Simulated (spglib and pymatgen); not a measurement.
CsFeCl3 structure problem

Given:

```cif
data_Cl6Cs2Fe2
_chemical_formula_sum 'Cs2 Fe2 Cl6'
_space_group_name_H-M_alt 'P 1'
_space_group_IT_number 1
_cell_length_a 7.50008
_cell_length_b 7.50008
_cell_length_c 5.84860
_cell_angle_alpha 90.000
_cell_angle_beta 90.000
_cell_angle_gamma 120.000
loop_
_space_group_symop_operation_xyz
  'x, y, z'
loop_
_atom_site_label
_atom_site_type_symbol
_atom_site_fract_x
_atom_site_fract_y
_atom_site_fract_z
_atom_site_occupancy
Cs1 Cs 0.66667 0.33333 0.25000 1
Cs2 Cs 0.33333 0.66667 0.75000 1
Fe1 Fe 0.00000 0.00000 0.50000 1
Fe2 Fe 0.00000 0.00000 0.00000 1
Cl1 Cl 0.30919 0.15460 0.75000 1
Cl2 Cl 0.69081 0.84540 0.25000 1
Cl3 Cl 0.15460 0.30919 0.25000 1
Cl4 Cl 0.84540 0.69081 0.75000 1
Cl5 Cl 0.84540 0.15460 0.75000 1
Cl6 Cl 0.15460 0.84540 0.25000 1
```

Task: Find the space group, the conventional cell and the occupied Wyckoff positions.

Result: Hexagonal, point group 6/mmm, Pearson symbol hP10; the primitive cell holds 10 atoms. Sites, in one of the equivalent choices of origin:

Space group P6₃/mmc (No. 194); a = 7.5001 Å, b = 7.5001 Å, c = 5.8486 Å, α = 90.00°, β = 90.00°, γ = 120.00°

| atom | site | symmetry | x | y | z |
|---|---|---|---|---|---|
| Cs | 2d | -6m2 | 0.6667 | 0.3333 | 0.2500 |
| Fe | 2a | -3m. | 0.0000 | 0.0000 | 0.0000 |
| Cl | 6h | mm2 | 0.1546 | 0.3092 | 0.2500 |

The structure is the DFT-relaxed one (GGA, GGA+U or r2SCAN) of Materials Project entry mp-29400. Worked out with spglib and pymatgen to 0.01 Å.
